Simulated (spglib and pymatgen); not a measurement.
## Li(Mo₃Se₄)₂ in R-3

```cif
data_Li3Mo18Se24
_chemical_formula_sum 'Li3 Mo18 Se24'
_space_group_name_H-M_alt 'R-3 :H'
_space_group_IT_number 148
_space_group_name_Hall '-R 3'
_cell_length_a 9.71837
_cell_length_b 9.71837
_cell_length_c 11.48210
_cell_angle_alpha 90.000
_cell_angle_beta 90.000
_cell_angle_gamma 120.000
loop_
_atom_site_label
_atom_site_type_symbol
_atom_site_symmetry_multiplicity
_atom_site_Wyckoff_symbol
_atom_site_fract_x
_atom_site_fract_y
_atom_site_fract_z
_atom_site_occupancy
Li1 Li 3 a 0.00000 0.00000 0.00000 1
Mo1 Mo 18 f 0.01698 0.16808 0.39970 1
Se1 Se 6 c 0.00000 0.00000 0.22357 1
Se2 Se 18 f 0.00644 0.37578 0.24972 1
```

Problem. Can this crystal be polar, piezoelectric or chiral, and how many independent tensor components has it?

Solution. 
| Item | Result |
|---|---|
| Point group | -3 |
| Centre of inversion | yes |
| Chiral (Sohncke) group | no |
| Spontaneous polarisation | forbidden |
| Dielectric tensor | 2 independent; non-zero ε11, ε22, ε33 |
| Piezoelectric tensor | all zero |
| Elastic tensor | 7 independent; non-zero C11, C12, C13, C14, C15, C22, C23, C24, C25, C33, C44, C46, C55, C56, C66 |

(Cartesian frame: a along x, b in the xy plane; Voigt indices.)

The structure is the DFT-relaxed one (GGA, GGA+U or r2SCAN) of Materials Project entry mp-1104651. Analysis: spglib and pymatgen, 0.01 Å.
